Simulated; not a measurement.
Input (B3LYP-D3(BJ)/def2-TZVP):

Input for the program:
```yaml
crystal:
  periodic: [false, false, false]
  atoms:
    - {symbol: Sc, position_ang: [-0.00000000, -0.00000000, -1.86939877]}
    - {symbol: I, position_ang: [0.00000000, 0.00000000, 0.74070517]}
basis:
  gaussian:
    orbitals: def2-TZVP
hamiltonian:
  xc: b3lyp
  dispersion: d3bj
phonons: {temperatures: {t_min: 298.15, t_max: 298.15, t_step: 100}}
```

Output:

```
Functional definition: B3LYP
integrals: 0.05 GiB planned
974 factors; integrals over basis functions are off by at most 3.2e-4 eV
mean field: 0.35 GiB planned
mean field evaluation 1: about -28802.6551 eV, gradient 2.1e1 eV
mean field evaluation 2: about -28800.4112 eV, gradient 3.7e1 eV
mean field evaluation 4: about -28803.7711 eV, gradient 2.1e0 eV
mean field evaluation 8: about -28803.7852 eV, gradient 4.2e-2 eV
mean field evaluation 16: about -28803.7853 eV, gradient 7.1e-5 eV
mean field -28803.78525021 eV, -1058.5195840384 hartree, gradient 6.4e-5 eV, S^2 0.000000; 1 other end points of the search recorded, 0 dependent functions left out
the calculation of the forces begins
reference -28803.78542676 eV, -1058.5195905264 hartree; 23, 23 occupied and 72, 72 virtual orbitals, 974 factors
these checks for a lower state are left out or cut short: stability, starts, cluster_reference, orbital_swaps, neighbouring_geometries, increment
integrals: 0.05 GiB planned
974 factors; integrals over basis functions are off by at most 3.2e-4 eV
mean field: 0.35 GiB planned
mean field -28803.78525021 eV, -1058.5195840383 hartree, gradient 7.8e-7 eV, S^2 0.000000; 0 other end points of the search recorded, 0 dependent functions left out
the calculation of the forces begins
reference -28803.78542676 eV, -1058.5195905263 hartree; 23, 23 occupied and 72, 72 virtual orbitals, 974 factors
these checks for a lower state are left out or cut short: stability, starts, cluster_reference, orbital_swaps, neighbouring_geometries, increment
integrals: 0.05 GiB planned
974 factors; integrals over basis functions are off by at most 3.2e-4 eV
mean field: 0.35 GiB planned
mean field evaluation 32: about -28803.7853 eV, gradient 4.5e-5 eV
mean field -28803.78525021 eV, -1058.5195840383 hartree, gradient 7.8e-7 eV, S^2 0.000000; 0 other end points of the search recorded, 0 dependent functions left out
the calculation of the forces begins
reference -28803.78542676 eV, -1058.5195905263 hartree; 23, 23 occupied and 72, 72 virtual orbitals, 974 factors
these checks for a lower state are left out or cut short: stability, starts, cluster_reference, orbital_swaps, neighbouring_geometries, increment
integrals: 0.05 GiB planned
974 factors; integrals over basis functions are off by at most 3.2e-4 eV
mean field: 0.35 GiB planned
mean field -28803.78525021 eV, -1058.5195840383 hartree, gradient 8.5e-7 eV, S^2 0.000000; 0 other end points of the search recorded, 0 dependent functions left out
the calculation of the forces begins
reference -28803.78542676 eV, -1058.5195905263 hartree; 23, 23 occupied and 72, 72 virtual orbitals, 974 factors
these checks for a lower state are left out or cut short: stability, starts, cluster_reference, orbital_swaps, neighbouring_geometries, increment
integrals: 0.05 GiB planned
974 factors; integrals over basis functions are off by at most 3.2e-4 eV
mean field: 0.35 GiB planned
mean field -28803.78525021 eV, -1058.5195840383 hartree, gradient 8.5e-7 eV, S^2 0.000000; 0 other end points of the search recorded, 0 dependent functions left out
the calculation of the forces begins
reference -28803.78542676 eV, -1058.5195905263 hartree; 23, 23 occupied and 72, 72 virtual orbitals, 974 factors
these checks for a lower state are left out or cut short: stability, starts, cluster_reference, orbital_swaps, neighbouring_geometries, increment
integrals: 0.05 GiB planned
974 factors; integrals over basis functions are off by at most 3.1e-4 eV
mean field: 0.35 GiB planned
mean field -28803.78522839 eV, -1058.5195832367 hartree, gradient 1.3e-6 eV, S^2 0.000000; 0 other end points of the search recorded, 0 dependent functions left out
the calculation of the forces begins
reference -28803.78540491 eV, -1058.5195897235 hartree; 23, 23 occupied and 72, 72 virtual orbitals, 974 factors
these checks for a lower state are left out or cut short: stability, starts, cluster_reference, orbital_swaps, neighbouring_geometries, increment
integrals: 0.05 GiB planned
974 factors; integrals over basis functions are off by at most 3.2e-4 eV
mean field: 0.35 GiB planned
mean field evaluation 64: about -28803.7852 eV, gradient 3.0e-6 eV
mean field -28803.78521483 eV, -1058.5195827380 hartree, gradient 3.0e-6 eV, S^2 0.000000; 0 other end points of the search recorded, 0 dependent functions left out
the calculation of the forces begins
reference -28803.78539140 eV, -1058.5195892271 hartree; 23, 23 occupied and 72, 72 virtual orbitals, 974 factors
these checks for a lower state are left out or cut short: stability, starts, cluster_reference, orbital_swaps, neighbouring_geometries, increment
integrals: 0.05 GiB planned
974 factors; integrals over basis functions are off by at most 3.2e-4 eV
mean field: 0.35 GiB planned
mean field -28803.78525021 eV, -1058.5195840383 hartree, gradient 7.8e-7 eV, S^2 0.000000; 0 other end points of the search recorded, 0 dependent functions left out
the calculation of the forces begins
reference -28803.78542676 eV, -1058.5195905263 hartree; 23, 23 occupied and 72, 72 virtual orbitals, 974 factors
these checks for a lower state are left out or cut short: stability, starts, cluster_reference, orbital_swaps, neighbouring_geometries, increment
integrals: 0.05 GiB planned
974 factors; integrals over basis functions are off by at most 3.2e-4 eV
mean field: 0.35 GiB planned
mean field -28803.78525021 eV, -1058.5195840383 hartree, gradient 7.8e-7 eV, S^2 0.000000; 0 other end points of the search recorded, 0 dependent functions left out
the calculation of the forces begins
reference -28803.78542676 eV, -1058.5195905263 hartree; 23, 23 occupied and 72, 72 virtual orbitals, 974 factors
these checks for a lower state are left out or cut short: stability, starts, cluster_reference, orbital_swaps, neighbouring_geometries, increment
integrals: 0.05 GiB planned
974 factors; integrals over basis functions are off by at most 3.2e-4 eV
mean field: 0.35 GiB planned
mean field -28803.78525021 eV, -1058.5195840383 hartree, gradient 8.5e-7 eV, S^2 0.000000; 0 other end points of the search recorded, 0 dependent functions left out
the calculation of the forces begins
reference -28803.78542676 eV, -1058.5195905263 hartree; 23, 23 occupied and 72, 72 virtual orbitals, 974 factors
these checks for a lower state are left out or cut short: stability, starts, cluster_reference, orbital_swaps, neighbouring_geometries, increment
integrals: 0.05 GiB planned
974 factors; integrals over basis functions are off by at most 3.2e-4 eV
mean field: 0.35 GiB planned
mean field -28803.78525021 eV, -1058.5195840383 hartree, gradient 8.5e-7 eV, S^2 0.000000; 0 other end points of the search recorded, 0 dependent functions left out
the calculation of the forces begins
reference -28803.78542676 eV, -1058.5195905263 hartree; 23, 23 occupied and 72, 72 virtual orbitals, 974 factors
these checks for a lower state are left out or cut short: stability, starts, cluster_reference, orbital_swaps, neighbouring_geometries, increment
integrals: 0.05 GiB planned
974 factors; integrals over basis functions are off by at most 3.2e-4 eV
mean field: 0.35 GiB planned
mean field evaluation 96: about -28803.7852 eV, gradient 3.0e-5 eV
mean field -28803.78521483 eV, -1058.5195827380 hartree, gradient 3.0e-6 eV, S^2 0.000000; 0 other end points of the search recorded, 0 dependent functions left out
the calculation of the forces begins
reference -28803.78539140 eV, -1058.5195892271 hartree; 23, 23 occupied and 72, 72 virtual orbitals, 974 factors
these checks for a lower state are left out or cut short: stability, starts, cluster_reference, orbital_swaps, neighbouring_geometries, increment
integrals: 0.05 GiB planned
974 factors; integrals over basis functions are off by at most 3.1e-4 eV
mean field: 0.35 GiB planned
mean field -28803.78522839 eV, -1058.5195832367 hartree, gradient 1.3e-6 eV, S^2 0.000000; 0 other end points of the search recorded, 0 dependent functions left out
the calculation of the forces begins
reference -28803.78540491 eV, -1058.5195897235 hartree; 23, 23 occupied and 72, 72 virtual orbitals, 974 factors
Total energy: -28803.89442147 eV, -1058.5235960081 hartree
Atom 0 at    -0.000000    -0.000000    -1.869399 Å, force    -0.000000     0.000000     0.001218 eV/Å
Atom 1 at     0.000000     0.000000     0.740705 Å, force     0.000000    -0.000000    -0.001218 eV/Å
Dipole moment:    -0.000000    -0.000000    -0.691027 e Å
Vibrations: 273.98 cm⁻¹, zero-point energy 0.016985 eV
```
